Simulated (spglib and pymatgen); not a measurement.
```yaml
crystal:
  lattice:
    - [5.35663, 0.00000, 0.00000]
    - [-2.67832, 4.63898, 0.00000]
    - [0.00000, 0.00000, 4.21195]
  atoms:
    - { symbol: Pr, position: [0.00000, 0.00000, 0.00000] }
    - { symbol: Zn, position: [0.00000, 0.50000, 0.50000] }
    - { symbol: Zn, position: [0.50000, 0.00000, 0.50000] }
    - { symbol: Zn, position: [0.50000, 0.50000, 0.50000] }
    - { symbol: Zn, position: [0.33333, 0.66667, 0.00000] }
    - { symbol: Zn, position: [0.66667, 0.33333, 0.00000] }
```

Problem. Compute the reciprocal basis b1, b2, b3 (a_i·b_j = 2π δ_ij).

Solution. rows in 1/Å:
```
1.1730  0.6772  0.0000
0.0000  1.3544  0.0000
0.0000  0.0000  1.4918
```

Zone volume 2.370 Å⁻³.

Problem. How many irreducible k-points remain of a Γ-centred 7×7×8 mesh, with time reversal?

Solution. 40 of 392.

The structure is the DFT-relaxed one (GGA, GGA+U or r2SCAN) of Materials Project entry mp-12602. (spglib and pymatgen; tolerance 0.01 Å.)
